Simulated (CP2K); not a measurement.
# How far to go with shifted k-point meshes: TiO2 (Cmm2, 6 atoms in the cell)

```yaml
crystal:
  lattice:
    - [4.57623, 0.00000, 0.00000]
    - [0.00000, 4.57623, 0.00000]
    - [0.00000, 0.00000, 2.95112]
  atoms:
    - { symbol: Ti, position: [0.00000, 0.00000, 0.01694] }
    - { symbol: Ti, position: [0.50000, 0.50000, 0.50000] }
    - { symbol: O, position: [0.30500, 0.30500, 0.00000] }
    - { symbol: O, position: [0.80500, 0.19500, 0.50000] }
    - { symbol: O, position: [0.19500, 0.80500, 0.50000] }
    - { symbol: O, position: [0.69500, 0.69500, 0.00000] }
```

Computed with PBE, GPW, DZVP-MOLOPT-SR-GTH basis, GTH-PBE potentials (GTH_POTENTIALS) run with CP2K.

Base settings: CUTOFF = 600 Ry; REL_CUTOFF = 60 Ry; SMEAR/METHOD = FERMI_DIRAC; ELECTRONIC_TEMPERATURE = 580.23 K; KPOINTS/SCHEME = MONKHORST-PACK 3 3 4; GAMMA_CENTERED = T; XC_FUNCTIONAL = PBE; Ti/BASIS_SET = DZVP-MOLOPT-SR-GTH-q12; Ti/POTENTIAL = GTH-PBE-q12; O/BASIS_SET = DZVP-MOLOPT-SR-GTH-q6.

In this ladder: GAMMA_CENTERED = default.

Only quantities that move along the ladder and can be compared are tabulated.

The starting cell has typed, rounded lattice constants, without a prior relaxation at this level. Its lattice was rescaled by up to half a per cent. One atom was moved a little off its site on purpose. Values carry the incompleteness of an atom-centred basis. In the base run, with a pressure of about 8 GPa the cell is away from its equilibrium volume at this level.

| KPOINTS/SCHEME | free energy less the last step's (meV/atom) | pressure (GPa) | largest difference of a force vector from the last step's (eV/Å) |
|---|---|---|---|
| MACDONALD 1 1 2 0.5 0.5 0 | 53.54 | 10.85 | 0.203 |
| MONKHORST-PACK 2 2 2 | -45.63 | 7.68 | 0.349 |
| MACDONALD 2 2 3 0 0 0.1666666667 | -9.91 | 8.00 | 0.048 |
| MACDONALD 3 3 4 0.1666666667 0.1666666667 0 | -2.03 | 8.12 | 0.007 |
| MACDONALD 3 3 5 0.1666666667 0.1666666667 0.1 | 0.33 | 8.18 | 0.007 |
| MACDONALD 4 4 5 0 0 0.1 | -0.33 | 8.16 | 0.002 |
| MONKHORST-PACK 4 4 6 | -0.04 | 8.16 | 0.001 |
| MACDONALD 5 5 7 0.1 0.1 0.07142857143 | -0.02 | 8.17 | 0.000 |
| MACDONALD 5 5 8 0.1 0.1 0 | 0.00 | 8.17 | 0.000 |
| MACDONALD 6 6 9 0 0 0.05555555556 | 0.00 | 8.17 | 0.000 |
| MONKHORST-PACK 6 6 10 | 0.00 | 8.17 | 0.000 |
| MACDONALD 7 7 11 0.07142857143 0.07142857143 0.04545454545 | 0.00 | 8.17 | 0.000 |
| MONKHORST-PACK 8 8 12 | 0.00 | 8.17 | 0.000 |
| MACDONALD 9 9 13 0.05555555556 0.05555555556 0.03846153846 | 0.00 | 8.17 | 0.000 |

Coarsest KPOINTS/SCHEME that holds the forces within 0.005 eV/Å of the last step, with all finer ones: MACDONALD 4 4 5 0 0 0.1; the step before is off by 0.007 eV/Å.

Coarsest KPOINTS/SCHEME that holds the pressure within 1 GPa of the last step, with all finer ones: MONKHORST-PACK 2 2 2; the step before is off by 2.7 GPa.

Coarsest KPOINTS/SCHEME that holds the free energy within 0.5 meV/atom of the last step, with all finer ones: MACDONALD 3 3 5 0.1666666667 0.1666666667 0.1; the step before is off by 2.0 meV/atom.
